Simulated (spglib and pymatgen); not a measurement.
Space group Pbam (No. 55); a = 5.948 Å, b = 11.535 Å, c = 3.558 Å, α = 90.00°, β = 90.00°, γ = 90.00°

| atom | site | symmetry | x | y | z |
|---|---|---|---|---|---|
| Dy | 4h | ..m | 0.3694 | 0.1488 | 0.5000 |
| B | 4g | ..m | 0.1123 | 0.0467 | 0.0000 |
| B | 4g | ..m | 0.1366 | 0.4691 | 0.0000 |
| B | 4g | ..m | 0.0233 | 0.1922 | 0.0000 |
| B | 4g | ..m | 0.2109 | 0.3132 | 0.0000 |
| Rh | 4h | ..m | 0.3581 | 0.4054 | 0.5000 |

Problem. Expand the sites to the full conventional cell.

Solution. 24 atoms, in fractional coordinates:

```csv
atom,x,y,z
Dy,0.1306,0.6488,0.5000
Dy,0.3694,0.1488,0.5000
Dy,0.6306,0.8512,0.5000
Dy,0.8694,0.3512,0.5000
B,0.1123,0.0467,0.0000
B,0.3877,0.5467,0.0000
B,0.6123,0.4533,0.0000
B,0.8877,0.9533,0.0000
B,0.1366,0.4691,0.0000
B,0.3634,0.9691,0.0000
B,0.6366,0.0309,0.0000
B,0.8634,0.5309,0.0000
B,0.0233,0.1922,0.0000
B,0.4767,0.6922,0.0000
B,0.5233,0.3078,0.0000
B,0.9767,0.8078,0.0000
B,0.2109,0.3132,0.0000
B,0.2891,0.8132,0.0000
B,0.7109,0.1868,0.0000
B,0.7891,0.6868,0.0000
Rh,0.1419,0.9054,0.5000
Rh,0.3581,0.4054,0.5000
Rh,0.6419,0.5946,0.5000
Rh,0.8581,0.0946,0.5000
```

Structure: Materials Project mp-1212866, relaxed with DFT. (spglib and pymatgen; tolerance 0.01 Å.)
